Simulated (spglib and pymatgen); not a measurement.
```yaml
crystal:
  lattice:
    - [5.43888, 0.00000, 0.00000]
    - [-2.71944, 4.71021, 0.00000]
    - [0.00000, 0.00000, 3.15145]
  atoms:
    - { symbol: Tb, position: [0.00000, 0.00000, 0.50000] }
    - { symbol: B, position: [0.66667, 0.33333, 0.50000] }
    - { symbol: B, position: [0.33333, 0.66667, 0.50000] }
    - { symbol: Ir, position: [0.00000, 0.50000, 0.00000] }
    - { symbol: Ir, position: [0.50000, 0.00000, 0.00000] }
    - { symbol: Ir, position: [0.50000, 0.50000, 0.00000] }
```

### Question
Convert this structure to an XYZ file.

### Answer

```xyz
6
Lattice="5.4389 0.0000 0.0000 -2.7194 4.7102 0.0000 0.0000 0.0000 3.1515" Properties=species:S:1:pos:R:3 pbc="T T T"
Tb     0.0000     0.0000     1.5757
B      2.7194     1.5701     1.5757
B      0.0000     3.1401     1.5757
Ir    -1.3597     2.3551     0.0000
Ir     2.7194     0.0000     0.0000
Ir     1.3597     2.3551     0.0000
```

Coordinates from mp-1025075 of the Materials Project (computed, not measured). (spglib and pymatgen; tolerance 0.01 Å.)
